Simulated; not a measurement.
Checking a run of the unnamed code on a (100) slab of SrZrSe3 (parent structure as set up here; 10 atoms in the cell). The aim is a self-consistent single point with DFT, PBE, plane waves, default PAW files.

Cell that was meant: a = 5.1656 Å, b = 5.1656 Å, c = 19.6279 Å, α = 90.00°, β = 90.00°, γ = 90.00°.

Part of the input:

```yaml
  occupations:
    method: cold
    width: 0.1
  convergence:
    dr2_threshold: 1.0e-02 eV
output:
  forces: true
  eigenvalues: true
```

Output, abridged:

```
   [... lines left out ...]
Bands: 84, of which v1, the nominal top of the filled ones, is band 70 counted from 1 (69 counted from 0)
Symmetry: 8 space group operations
Space group: P4mm (ITA 99), of the structure as read, at distance tolerance 8.1e-5 Å
k-points: 6 of 16
Initial density: superposition of atomic densities (neutral atoms: chi_scale 0, normalization atom), corrected by the library's trained network
Initial wavefunctions: pseudopotential atomic-orbital guess
Eigensolver: davidson
Functional: x = pbe(κ = 0.804, μ = 0.2195149727645171), c = pbe(β = 0.06672455060314922)
SCF iter   1: F=—  HF=-48283.182685 eV  |F-HF|=—  |Δ(HF+E_count)|=         —  Δρ=2.72e-3  dr2=6.85e-1  ethr=1.77e-3  ⟨swp⟩=12.8  Hψ=2449  notcnv=0
all-band conjugate gradients solve this SCF's bands
preconditioner: auto → LDOS
SCF iter   2: F=—  HF=-48283.356298 eV  |F-HF|=—  |Δ(HF+E_count)|=   1.74e-1  S|Δr|=    0.00e0  Δρ=4.84e-3  dr2=1.65e0  ethr=4.89e-4  ⟨swp⟩=3.2  Hψ=849  notcnv=0  defer=40
   [... lines left out ...]
SCF iter   5: F=-48283.104333 eV  HF=-48283.104705 eV  |F-HF|=3.72e-4  |Δ(HF+E_count)|=   1.88e-4  S|Δr|=    0.00e0  Δρ=1.69e-4  dr2=4.89e-4  ethr=1.64e-6  ⟨swp⟩=13.7  Hψ=2447  notcnv=0
solved again in the potential of the output density, not every published eigenvalue holds within its bar: 348 eigenvalues moved, the lowest at band 0 …
SCF 1 converged in 5 iterations: F = -48283.104333 eV  dr2 = 4.89e-4
Stability not checked (fill_not_monotonic)
Free energy (F): -48283.104333 eV
Internal energy: -48283.102731 eV  (E = F + TS)
E sigma→0 (E₀):  -48283.103799 eV
Entropy (-TS):   -0.001602 eV (-0.160 meV/atom)
Fermi energy:    3.133161 eV
--- Forces (eV/Å), atoms counted from 1 ---
  atom   1  Sr    -0.00000000     0.00000000    -0.15866057
  atom   2  Sr     0.00000000     0.00000000    -1.44806010
  atom   3  Zr    -0.00000000     0.00000000     1.03229418
   [... lines left out ...]
  atom  10  Se     0.00000000     0.00000000    -0.05719240
--- Stress (GPa, compression-positive) ---
        0.386564       0.000000      -0.000000
        0.000000       0.386564       0.000000
       -0.000000       0.000000       1.351391
  P = ⅓ Tr σ = 0.7082 GPa (7.082 kbar)
  The stress holds the Pulay correction. Without it, at fixed plane waves, as pw.x and ABINIT print it: P = 0.7015 GPa
```

Can these results be used? Check the input.

The run is not sound. The fault is a convergence threshold that is too loose. A loop that stops early leaves an energy error of second order in the density error, but errors of first order in forces and stress. To fix it, tighten the threshold. The run converged in 5 iterations, and against the sound input the free energy hardly moves (within 1 meV/atom) and the largest force hardly changes (2.214 to 2.220 eV/Å).

An input that runs soundly differs in these lines (not the only fix; some lines may just follow from the change or write a value another way):
```diff
-  convergence:
-    dr2_threshold: 1.0e-02 eV
```

With that input, the run converged in 9 iterations: free energy E − TS (on the zero of these files) -48283.1047 eV; Fermi level (on the code's own zero) 3.13 eV; pressure averaged over the cell with its vacuum 0.71 GPa; largest force (vector length) 2.214 eV/Å (DFT, PBE, plane waves, default PAW files).

On the sound input: the starting cell was generated: these elements placed on a structure prototype, without a prior relaxation; it need not be a known phase or ordering of this composition. The slab is cut from that crystal, and its faces are unrelaxed. Its lattice was rescaled in the plane by a random factor within 2.5 % of one. Spin polarisation is off, though cut faces can carry moments; the slab shows no gap. The two faces of this cut differ, and no dipole correction was used. Forces in this geometry exceed 1 eV/Å.

Keys are those of the unnamed code.
